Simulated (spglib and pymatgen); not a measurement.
**LaIn2Ir in Cmcm**

```cif
data_In8Ir4La4
_chemical_formula_sum 'La4 In8 Ir4'
_space_group_name_H-M_alt 'Cmcm'
_space_group_IT_number 63
_space_group_name_Hall '-C 2c 2'
_cell_length_a 4.45396
_cell_length_b 10.25880
_cell_length_c 8.19350
_cell_angle_alpha 90.000
_cell_angle_beta 90.000
_cell_angle_gamma 90.000
loop_
_atom_site_label
_atom_site_type_symbol
_atom_site_symmetry_multiplicity
_atom_site_Wyckoff_symbol
_atom_site_fract_x
_atom_site_fract_y
_atom_site_fract_z
_atom_site_occupancy
La1 La 4 c 0.00000 0.06440 0.25000 1
In1 In 8 f 0.00000 0.35046 0.05115 1
Ir1 Ir 4 c 0.00000 0.21431 0.75000 1
```

### Question
What layers does a cut along (010) meet, and what is the surface unit cell?

### Answer
Surface mesh 4.454 Å × 8.194 Å, angle 90.0°, area 36.49 Å². The stacking repeats (up to a lateral shift) every 5.129 Å. Layers (atoms within 0.1 Å grouped), per mesh:

| layer | height (Å) | atoms | gap to next (Å) |
|---|---|---|---|
| 1 | 0.00 | La | 0.87 |
| 2 | 0.87 | In2 | 0.66 |
| 3 | 1.54 | Ir | 0.73 |
| 4 | 2.27 | Ir | 0.66 |
| 5 | 2.93 | In2 | 0.87 |
| 6 | 3.81 | La | 1.32 |

The structure is the DFT-relaxed one (GGA, GGA+U or r2SCAN) of Materials Project entry mp-22017. Analysis: spglib and pymatgen, 0.01 Å.
